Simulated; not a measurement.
# P on Cu(110): change of the work function

How does P on the hollow site change the work function of Cu(110) as the layer fills?

Main program and level: unnamed code; plane-wave DFT, PBE, built-in PAW.

### 1. Starting point

The cell holds 4 atoms: 4 Cu. Cell: a = 3.610 Å, b = 2.553 Å, c = 21.829 Å, α = 90.0°, β = 90.0°, γ = 90.0°. Vacuum lies along c.

### 2. The clean slab

The bare slab comes first, as the zero from which every change is counted. The two lowest layers are held at bulk places and the upper ones relax. The dipole correction removes the false field that a one-sided slab makes across the periodic vacuum, so each face gets a flat vacuum level of its own.

input.yaml reads:

```yaml
crystal:
  lattice:
    - [3.61, 0.0, 0.0]
    - [0.0, 2.5526554801, 0.0]
    - [0.0, 0.0, 21.8289832201]
  atoms:
    - { symbol: Cu, position: [0.5, 0.5, 0.412295887] }
    - { symbol: Cu, position: [0.0, 0.0, 0.4707652957] }
    - { symbol: Cu, position: [0.5, 0.5, 0.5292347043] }
    - { symbol: Cu, position: [0.0, 0.0, 0.587704113] }
kpoints:
  mp_grid: { grid: [12, 12, 1] }
hamiltonian:
  xc: pbe
scf:
  occupations: { method: fermi_dirac, width: 0.1 }
  convergence: { dr2_threshold: 1.0e-08 }
efield:
  axis: 3
  dipole_correction: true
  ramp_position: 0.97
  ramp_width: 0.06
relax:
  f_tol: 0.02
  max_steps: 60
  constraints: [{ sites: [0, 1] }]
output:
  write_potential: true
  write_density: true
  volumetric_format: npy
```

Command:

```console
$ dft run input.yaml --threads 4 --pin off --max-ram 16384MiB --backend cpu --events-out ev --progress --plain --runs-dir out
```

Numbers of over 12 decimals in the logs are rounded to 6 here.

What it wrote:

```text
Engine: dft, aarch64-unknown-linux-gnu
Pseudopotentials: kind: paw
Pseudopotential: Cu, paw, valence charge 19, recommended cutoff 420 eV (normal), Cu.paw
Functional definition: PBE
  parameter kappa = 0.804
  parameter beta = 0.066725
  exchange = pbe_x(kappa = kappa, mu = beta*pi^2/3)
  correlation = pbe_c(beta = beta)
Crystal: 4 atoms, lattice volume = 201.156 Å³
Basis set: ecut = 420 eV, 3941 PW (Γ), exchange–correlation on 50×36×300 points (8 copies of the dense FFT grid, shifted against one another)
Bands: 46, of which v1, the nominal top of the filled ones, is band 38 counted from 1 (37 counted from 0)
Symmetry: 4 space group operations
k-points: 49 of 144
Non-local potential: Cu, projectors of the file, l = 0: 3, l = 1: 2, l = 2: 3, l = 3: 1
PAW form: soft (Blöchl's): semilocal exchange-correlation on the pseudo side does not see the compensation charge
PAW one-centre angular grid: Cu, 590 points (default); XC on 64 Gauss nodes
Initial density: superposition of atomic densities (neutral atoms: chi_scale 0, normalization atom), corrected by the library's trained network
Initial wavefunctions: pseudopotential atomic-orbital guess
Functional: x = pbe(κ = 0.804, μ = 0.219515), c = pbe(β = 0.066725)
SCF iter   1: F=—  HF=-26498.839620 eV  |F-HF|=—  |Δ(HF+E_count)|=         —  Δρ=1.83e-3  dr2=3.89e-2  ethr=1.77e-3  p=0.000 e·Å  D=1.06e-13 V/Å  ΔV_dip=-0.00 eV  dr2_dipole=1.81e-9  V_vac-E_F(+/−)=4.30/4.30 eV  ⟨swp⟩=8.6  Hψ=10023  notcnv=0  defer=21
efield: sawtooth ramp at fractional position 0.9700 (set: `efield.ramp_position`, or a place that a band, a saddle search or an elastic batch's reference lends), width 0.0600; the density the first Hamiltonian is built on has a dipole p = 0.000 e·Å; the dipole correction subtracts the counter field D = 1.06e-13 V/Å, which shifts the + side's vacuum level by -0.00 eV against the − side's; the planar-averaged density in the ramp window peaks in size at 2.8e-6 e/Å³
preconditioner: auto → LDOS  [metal: Δε(μ)=0.026 eV  Ē_g=7.341 eV  σ=0.100 eV  W_gap=0.07  n_scr=38 (ndim 8)  ℏωp=17.4 eV  f_vac=0.693  D(μ)=1.55/eV (n_scr^D=8)  β→1.0]
SCF iter   2: F=—  HF=-26498.849870 eV  |F-HF|=—  |Δ(HF+E_count)|=   1.03e-2  Δρ=4.30e-3  dr2=2.76e-2  ethr=5.11e-5  p=0.000 e·Å  D=3.40e-5 V/Å  ΔV_dip=-0.00 eV  dr2_dipole=5.64e-8  V_vac-E_F(+/−)=4.39/4.39 eV  ⟨swp⟩=2.1  Hψ=4075  notcnv=0  defer=70
SCF iter   3: F=—  HF=-26498.844260 eV  |F-HF|=—  |Δ(HF+E_count)|=   5.61e-3  Δρ=8.28e-4  dr2=2.23e-3  ethr=3.63e-5  p=0.000 e·Å  D=1.32e-5 V/Å  ΔV_dip=-0.00 eV  dr2_dipole=4.16e-9  V_vac-E_F(+/−)=4.39/4.39 eV  ⟨swp⟩=2.1  Hψ=2910  notcnv=0  defer=70
SCF iter   4: F=—  HF=-26498.844465 eV  |F-HF|=—  |Δ(HF+E_count)|=   2.05e-4  Δρ=7.03e-4  dr2=8.80e-4  ethr=2.94e-6  p=0.000 e·Å  D=1.59e-5 V/Å  ΔV_dip=-0.00 eV  dr2_dipole=8.09e-10  V_vac-E_F(+/−)=4.38/4.38 eV  ⟨swp⟩=2.0  Hψ=3327  notcnv=0  defer=70
SCF iter   5: F=—  HF=-26498.844446 eV  |F-HF|=—  |Δ(HF+E_count)|=   1.91e-5  Δρ=3.29e-4  dr2=1.36e-4  ethr=1.16e-6  p=0.000 e·Å  D=8.78e-6 V/Å  ΔV_dip=-0.00 eV  dr2_dipole=4.02e-9  V_vac-E_F(+/−)=4.40/4.40 eV  ⟨swp⟩=2.0  Hψ=3374  notcnv=0  defer=70
SCF iter   6: F=—  HF=-26498.844437 eV  |F-HF|=—  |Δ(HF+E_count)|=   9.29e-6  Δρ=1.60e-4  dr2=3.83e-5  ethr=1.79e-7  p=0.000 e·Å  D=8.06e-6 V/Å  ΔV_dip=-0.00 eV  dr2_dipole=3.90e-10  V_vac-E_F(+/−)=4.40/4.40 eV  ⟨swp⟩=2.0  Hψ=3190  notcnv=0  defer=70
SCF iter   7: F=—  HF=-26498.844451 eV  |F-HF|=—  |Δ(HF+E_count)|=   1.37e-5  Δρ=3.90e-5  dr2=3.52e-6  ethr=5.04e-8  p=0.000 e·Å  D=5.05e-6 V/Å  ΔV_dip=-0.00 eV  dr2_dipole=8.10e-10  V_vac-E_F(+/−)=4.40/4.40 eV  ⟨swp⟩=2.0  Hψ=3148  notcnv=0  defer=70
SCF iter   8: F=—  HF=-26498.844410 eV  |F-HF|=—  |Δ(HF+E_count)|=   4.11e-5  Δρ=2.98e-5  dr2=1.11e-6  ethr=4.63e-9  p=0.000 e·Å  D=4.46e-6 V/Å  ΔV_dip=-0.00 eV  dr2_dipole=1.52e-9  V_vac-E_F(+/−)=4.41/4.41 eV  ⟨swp⟩=2.1  Hψ=3322  notcnv=0  defer=70
SCF iter   9: F=—  HF=-26498.844409 eV  |F-HF|=—  |Δ(HF+E_count)|=   5.06e-7  Δρ=6.35e-6  dr2=4.66e-8  ethr=1.46e-9  p=0.000 e·Å  D=3.61e-8 V/Å  ΔV_dip=-0.00 eV  dr2_dipole=3.83e-10  V_vac-E_F(+/−)=4.41/4.41 eV  ⟨swp⟩=2.0  Hψ=3183  notcnv=0  defer=70
SCF iter  10: F=—  HF=-26498.844410 eV  |F-HF|=—  |Δ(HF+E_count)|=   6.09e-7  Δρ=7.32e-6  dr2=7.28e-8  ethr=1.32e-11  p=0.000 e·Å  D=1.52e-6 V/Å  ΔV_dip=-0.00 eV  dr2_dipole=1.45e-10  V_vac-E_F(+/−)=4.41/4.41 eV  ⟨swp⟩=9.8  Hψ=15612  notcnv=0
SCF iter  11: F=—  HF=-26498.844410 eV  |F-HF|=—  |Δ(HF+E_count)|=   3.21e-8  Δρ=4.38e-6  dr2=2.56e-8  ethr=6.13e-11  p=-0.000 e·Å  D=-3.92e-7 V/Å  ΔV_dip=0.00 eV  dr2_dipole=9.38e-11  V_vac-E_F(+/−)=4.41/4.41 eV  ⟨swp⟩=2.0  Hψ=3419  notcnv=0  defer=61
SCF iter  12: F=-26498.844410 eV  HF=-26498.844410 eV  |F-HF|=4.57e-9  |Δ(HF+E_count)|=   3.61e-8  Δρ=7.69e-7  dr2=8.91e-10  ethr=1.32e-11  p=0.000 e·Å  D=9.59e-8 V/Å  ΔV_dip=-0.00 eV  dr2_dipole=1.50e-12  V_vac-E_F(+/−)=4.41/4.41 eV  ⟨swp⟩=8.8  Hψ=13776  notcnv=0
SCF 1 converged in 12 iterations: F = -26498.844410 eV  dr2 = 8.91e-10
  greatest PAW one-centre occupation: 1.000 electrons in one spin orbital (limit 2), on the Cu atom at site 0 (counted from 0), in its partial waves of l = 0
relax step   1: F+E_penalty+E_count = -26498.84440968 eV  Δ(F+E_penalty+E_count) = +0.000e0 eV  max|allowed force component| = 4.337e-1 eV/Å  Δτ_max = 0.0000 Å  (12 SCF iters, accepted)
Initial density: handed on by an earlier stage of this run
Initial wavefunctions: those handed on with the density
iter 1 solved again at ethr=2.74e-6 eV; its pass at ethr=3.10e-3 eV (dr2=2.08e-3 eV) is discarded
SCF iter   1: F=—  HF=-26498.856507 eV  |F-HF|=—  |Δ(HF+E_count)|=         —  Δρ=1.47e-3  dr2=2.03e-3  ethr=2.74e-6  p=0.000 e·Å  D=2.87e-7 V/Å  ΔV_dip=-0.00 eV  dr2_dipole=7.89e-6  V_vac-E_F(+/−)=4.41/4.41 eV  ⟨swp⟩=2.4  Hψ=7328  notcnv=0  defer=69
efield: sawtooth ramp at fractional position 0.9700 (set: `efield.ramp_position`, or a place that a band, a saddle search or an elastic batch's reference lends), width 0.0600; the density the first Hamiltonian is built on has a dipole p = 0.000 e·Å; the dipole correction subtracts the counter field D = 2.87e-7 V/Å, which shifts the + side's vacuum level by -0.00 eV against the − side's; the planar-averaged density in the ramp window peaks in size at 3.4e-6 e/Å³
preconditioner: auto → LDOS  [metal: Δε(μ)=0.060 eV  Ē_g=7.457 eV  σ=0.100 eV  W_gap=0.15  n_scr=38 (ndim 8)  ℏωp=17.4 eV  f_vac=0.692  D(μ)=1.63/eV (n_scr^D=8)  β→1.0]
[...]
SCF iter   6: F=—  HF=-26498.855709 eV  |F-HF|=—  |Δ(HF+E_count)|=   6.74e-7  Δρ=1.18e-5  dr2=4.45e-7  ethr=1.14e-8  p=-0.000 e·Å  D=-4.32e-5 V/Å  ΔV_dip=0.00 eV  dr2_dipole=9.52e-8  V_vac-E_F(+/−)=4.42/4.41 eV  ⟨swp⟩=2.0  Hψ=3175  notcnv=0  defer=69
SCF iter   7: F=—  HF=-26498.855710 eV  |F-HF|=—  |Δ(HF+E_count)|=   8.10e-7  Δρ=1.42e-5  dr2=2.37e-7  ethr=5.86e-10  p=-0.000 e·Å  D=-2.57e-5 V/Å  ΔV_dip=0.00 eV  dr2_dipole=4.48e-10  V_vac-E_F(+/−)=4.41/4.41 eV  ⟨swp⟩=3.6  Hψ=4531  notcnv=0  defer=69
SCF iter   8: F=—  HF=-26498.855710 eV  |F-HF|=—  |Δ(HF+E_count)|=   6.54e-8  Δρ=3.90e-6  dr2=2.56e-8  ethr=3.11e-10  p=-0.000 e·Å  D=-1.95e-5 V/Å  ΔV_dip=0.00 eV  dr2_dipole=2.48e-11  V_vac-E_F(+/−)=4.41/4.41 eV  ⟨swp⟩=2.0  Hψ=3159  notcnv=0  defer=69
SCF iter   9: F=-26498.855710 eV  HF=-26498.855710 eV  |F-HF|=7.00e-9  |Δ(HF+E_count)|=   5.23e-8  Δρ=1.91e-6  dr2=7.75e-9  ethr=1.32e-11  p=-0.000 e·Å  D=-1.52e-5 V/Å  ΔV_dip=0.00 eV  dr2_dipole=1.50e-10  V_vac-E_F(+/−)=4.41/4.41 eV  ⟨swp⟩=9.0  Hψ=14755  notcnv=0
SCF 2 converged in 9 iterations: F = -26498.855710 eV  dr2 = 7.75e-9
relax step   2: F+E_penalty+E_count = -26498.85571010 eV  Δ(F+E_penalty+E_count) = -1.130e-2 eV  max|allowed force component| = 3.031e-1 eV/Å  Δτ_max = 0.0205 Å  (9 SCF iters, accepted)
SCF iter   1: F=—  HF=-26498.870325 eV  |F-HF|=—  |Δ(HF+E_count)|=         —  Δρ=3.28e-3  dr2=1.04e-2  ethr=1.38e-4  p=-0.000 e·Å  D=-1.53e-5 V/Å  ΔV_dip=0.00 eV  dr2_dipole=6.45e-5  V_vac-E_F(+/−)=4.42/4.42 eV  ⟨swp⟩=4.6  Hψ=5913  notcnv=0  defer=69
efield: sawtooth ramp at fractional position 0.9700 (set: `efield.ramp_position`, or a place that a band, a saddle search or an elastic batch's reference lends), width 0.0600; the density the first Hamiltonian is built on has a dipole p = -0.000 e·Å; the dipole correction subtracts the counter field D = -1.53e-5 V/Å, which shifts the + side's vacuum level by +0.00 eV against the − side's; the planar-averaged density in the ramp window peaks in size at 5.0e-6 e/Å³
preconditioner: auto → LDOS  [metal: Δε(μ)=0.062 eV  Ē_g=7.466 eV  σ=0.100 eV  W_gap=0.15  n_scr=38 (ndim 8)  ℏωp=17.4 eV  f_vac=0.693  D(μ)=1.60/eV (n_scr^D=8)  β→1.0]
SCF iter   2: F=—  HF=-26498.867857 eV  |F-HF|=—  |Δ(HF+E_count)|=   2.47e-3  Δρ=2.53e-3  dr2=9.92e-3  ethr=1.36e-5  p=-0.001 e·Å  D=-6.25e-4 V/Å  ΔV_dip=0.01 eV  dr2_dipole=2.97e-4  V_vac-E_F(+/−)=4.46/4.44 eV  ⟨swp⟩=2.0  Hψ=4766  notcnv=0  defer=67
SCF iter   3: F=—  HF=-26498.868105 eV  |F-HF|=—  |Δ(HF+E_count)|=   2.49e-4  Δρ=2.95e-3  dr2=1.06e-2  ethr=1.31e-5  p=0.001 e·Å  D=4.83e-4 V/Å  ΔV_dip=-0.01 eV  dr2_dipole=3.94e-5  V_vac-E_F(+/−)=4.42/4.43 eV  ⟨swp⟩=2.0  Hψ=4201  notcnv=0  defer=67
SCF iter   4: F=—  HF=-26498.866901 eV  |F-HF|=—  |Δ(HF+E_count)|=   1.20e-3  Δρ=1.88e-3  dr2=4.37e-3  ethr=1.31e-5  p=0.000 e·Å  D=2.41e-4 V/Å  ΔV_dip=-0.01 eV  dr2_dipole=1.68e-5  V_vac-E_F(+/−)=4.42/4.43 eV  ⟨swp⟩=1.0  Hψ=2189  notcnv=0  defer=67
SCF iter   5: F=—  HF=-26498.866139 eV  |F-HF|=—  |Δ(HF+E_count)|=   7.61e-4  Δρ=4.79e-4  dr2=2.67e-4  ethr=5.75e-6  p=-0.000 e·Å  D=-1.94e-4 V/Å  ΔV_dip=0.00 eV  dr2_dipole=4.24e-7  V_vac-E_F(+/−)=4.43/4.43 eV  ⟨swp⟩=2.0  Hψ=3232  notcnv=0  defer=67
SCF iter   6: F=—  HF=-26498.866075 eV  |F-HF|=—  |Δ(HF+E_count)|=   6.42e-5  Δρ=6.53e-5  dr2=7.23e-6  ethr=3.51e-7  p=-0.000 e·Å  D=-2.68e-4 V/Å  ΔV_dip=0.01 eV  dr2_dipole=2.93e-7  V_vac-E_F(+/−)=4.43/4.43 eV  ⟨swp⟩=2.0  Hψ=3246  notcnv=0  defer=67
SCF iter   7: F=—  HF=-26498.866019 eV  |F-HF|=—  |Δ(HF+E_count)|=   5.56e-5  Δρ=3.49e-5  dr2=2.80e-6  ethr=9.52e-9  p=-0.000 e·Å  D=-3.00e-4 V/Å  ΔV_dip=0.01 eV  dr2_dipole=3.05e-7  V_vac-E_F(+/−)=4.43/4.43 eV  ⟨swp⟩=2.0  Hψ=3994  notcnv=0  defer=67
SCF iter   8: F=—  HF=-26498.866020 eV  |F-HF|=—  |Δ(HF+E_count)|=   3.36e-7  Δρ=3.28e-5  dr2=1.56e-6  ethr=3.69e-9  p=-0.000 e·Å  D=-3.00e-4 V/Å  ΔV_dip=0.01 eV  dr2_dipole=7.27e-8  V_vac-E_F(+/−)=4.43/4.43 eV  ⟨swp⟩=2.0  Hψ=3106  notcnv=0  defer=67
SCF iter   9: F=—  HF=-26498.866020 eV  |F-HF|=—  |Δ(HF+E_count)|=   3.69e-8  Δρ=5.54e-6  dr2=1.37e-7  ethr=2.06e-9  p=-0.000 e·Å  D=-3.03e-4 V/Å  ΔV_dip=0.01 eV  dr2_dipole=2.28e-8  V_vac-E_F(+/−)=4.43/4.43 eV  ⟨swp⟩=2.0  Hψ=3035  notcnv=0  defer=67
SCF iter  10: F=-26498.866020 eV  HF=-26498.866020 eV  |F-HF|=6.27e-8  |Δ(HF+E_count)|=   1.36e-7  Δρ=1.68e-6  dr2=5.92e-9  ethr=1.32e-11  p=-0.000 e·Å  D=-3.04e-4 V/Å  ΔV_dip=0.01 eV  dr2_dipole=2.60e-10  V_vac-E_F(+/−)=4.43/4.43 eV  ⟨swp⟩=7.9  Hψ=15803  notcnv=0
SCF 3 converged in 10 iterations: F = -26498.866020 eV  dr2 = 5.92e-9
relax step   3: F+E_penalty+E_count = -26498.86601991 eV  Δ(F+E_penalty+E_count) = -1.031e-2 eV  max|allowed force component| = 6.178e-3 eV/Å  Δτ_max = 0.0556 Å  (10 SCF iters, accepted)
NSCF: frozen V_eff on 49 k-points
the search or the solves at the SCF's close seem to have found levels that the self-consistency loop had missed (the run counts 1). By its estimate they hold under 1e-12 electrons; where the run keeps them, the occupations were computed again with them
WARN: The input density's exchange-correlation potential varies sharply where the density is thin. Do not read a vacuum level from v_tot or v_xc, or from such a field of the output density. On a cell that repeats whose density bears no net charge and no dipole along the vacuum's axis use v_es (v_loc + v_h of the components); under efield.dipole_correction with no amplitude use v_es + v_field, which holds any external [...]
SCF converged after 10 iterations
Free energy (F): -26498.866020 eV
Harris-Foulkes:  -26498.866020 eV  (|F-HF|=6.27e-8)
Internal energy: -26498.813342 eV  (E = F + TS)
E sigma→0 (E₀):  -26498.839681 eV
Entropy (-TS):   -0.052678 eV (-13.170 meV/atom)
Fermi energy:    0.599702 eV
Dipole field:    D = -0.000325 V/Å  (p = -0.000362 e·Å, saw-weighted, corrected)
Work function:   Φ+ = 4.4340 eV   Φ− = 4.4269 eV
Levels:          The Fermi level and band energies are counted from a zero that moves with the ramp; work functions are not
--- Per-component energies (eV) ---
  E_band       = -2645.086871
  E_kinetic    = 1197.356169
  E_local      = -139158.538289  (includes V_loc(G=0)·N_el)
  E_nonlocal   = 1570.109886
  E_hartree    = 68014.072616
  E_xc         = -353.452587
  E_vxc        = -455.672866  (∫ρ·V_xc dr)
  E_paw        = -6661.783575  (= ΣΔE_a)
  E_vpaw       = -1826.478682  (= ΣTr[D̂ρ^β])
  E_aug_tail   = 0.001113  (compensation charges beyond the density's cutoff)
  E_efield     = 0.000000  (sawtooth field / dipole correction)
  E_vefield    = 0.000260  (∫n·V_field dr)
  E_ewald      = 48893.421326
  E_smearing   = -0.052678  (= −TS)
  E_closure    = 0.000000  (closes the sum)
  Σ components = -26498.866020   (vs F -26498.866020, Δ=0.00e0)
--- Forces (eV/Å), atoms counted from 1 ---
  atom   1  Cu     0.00000000     0.00000000     0.39489467
  atom   2  Cu     0.00000000     0.00000000    -0.39547061
  atom   3  Cu     0.00000000     0.00000000     0.00617840
  atom   4  Cu     0.00000000     0.00000000    -0.00556464
  max |Σ_I F_I| component: 3.78e-5 eV/Å
--- Band table (eV; the first three rows and the last of 49) ---
  k-point 0: bands = [... 34 lower, -1.1118, -0.9747, -0.9585, -0.7847, -0.0266, 2.7061, 3.7012, 4.5938, ... 4 higher]
  k-point 1: bands = [... 34 lower, -1.0342, -1.0075, -0.8924, -0.8681, 0.1231, 2.8767, 4.0118, 4.7516, ... 4 higher]
  k-point 2: bands = [... 34 lower, -1.0976, -1.0026, -0.9500, -0.8175, 0.5503, 3.3665, 4.8493, 5.2218, ... 4 higher]
  k-point 48: bands = [... 34 lower, -0.8274, -0.7855, 1.2466, 1.2826, 4.3491, 4.4451, 4.8089, 4.8495, ... 4 higher]
--- Relaxed structure (3 steps of the walk, 3 accepted, 0 SCFs on fresh bases) ---
  F+E_penalty+E_count = -26498.86601991 eV   max|allowed force component| = 6.178e-3 eV/Å
  atoms:
    - { symbol: Cu, position: [0.5, 0.5, 0.412296] }
    - { symbol: Cu, position: [0.0, 0.0, 0.4707652957] }
    - { symbol: Cu, position: [0.5, 0.5, 0.532718] }
    - { symbol: Cu, position: [0.0, 0.0, 0.586149] }
```

It took 37 s on 4 threads of Arm Neoverse V1, shared host; peak memory 0.68 GiB.

The steps of the relaxation:

```
step  energy less that of the first step (eV)  largest force component (eV/Å)
   1                                   0.0000                          0.4337
   2                                  -0.0113                          0.3031
   3                                  -0.0216                          0.0062
```

Forces are held to the 4 operations that the run works with; a distortion that breaks them can't arise in this run.

The atoms that moved most (Å):

```
atom     dx     dy      dz  length
 Cu3  0.000  0.000   0.076   0.076
 Cu4  0.000  0.000  -0.034   0.034
```

Final coordinates:

```xyz
4
Lattice="3.6100 0.0000 0.0000 0.0000 2.5527 0.0000 0.0000 0.0000 21.8290" Properties=species:S:1:pos:R:3
Cu    1.8050    1.2763    9.0000
Cu    0.0000    0.0000   10.2763
Cu    1.8050    1.2763   11.6287
Cu    0.0000    0.0000   12.7950
```

This step gave:

```yaml
energy_at_zero_smearing: -26498.8397 eV
work_function_upper_face: 4.434 eV
dipole_along_the_normal: -3.62e-4 e·Å
```

Running mean over 1.276 Å of the planar mean; the ramp of the sawtooth is left out. Electron's electrostatic potential energy less the Fermi level against z:

```
z (Å)  electron's electrostatic potential energy less the Fermi level (eV)
 2.91                                                                 4.43
 3.35                                                                 4.43
 3.78                                                                 4.43
 4.22                                                                 4.43
 4.66                                                                 4.43
 5.09                                                                 4.42
 5.53                                                                 4.42
 5.97                                                                 4.41
 6.40                                                                 4.37
 6.84                                                                 4.26
 7.28                                                                 3.93
 7.71                                                                 2.84
 8.15                                                               -0.361
 8.59                                                                -4.66
 9.02                                                                -7.63
 9.46                                                                -8.48
 9.90                                                                -8.65
10.33                                                                -8.48
10.77                                                                -8.18
11.06                                                                -8.21
11.50                                                                -8.77
11.93                                                                -9.61
12.37                                                                -9.54
12.81                                                                -8.07
13.24                                                                -4.48
13.68                                                              -0.0706
14.12                                                                 2.99
14.55                                                                 3.97
14.99                                                                 4.27
15.43                                                                 4.38
15.86                                                                 4.41
16.30                                                                 4.43
16.74                                                                 4.43
17.17                                                                 4.43
17.61                                                                 4.43
18.05                                                                 4.43
18.48                                                                 4.43
18.92                                                                 4.43
```

The relaxation took 3 steps and lowered the energy by 0.022 eV; the largest force on the free atoms ends at 0.0062 eV/Å.

The work function of the upper face is 4.43 eV.

(Part 1 of 4 ends here.)

[Logs are printed without paths, hosts, clocks, repeated set-up lines and the standing remarks that a program may print on its own settings, such as how far it seeks lower states.]

[Hosts, paths, dates, database ids (printed as entryN), source tags and the programs' standing remarks are cut or masked in the printed files.]

[Maps of the electrostatic potential energy from the program leave out the sawtooth potential of an applied field or a dipole correction, so their vacuum need not be flat; planar profiles and work functions include it.]
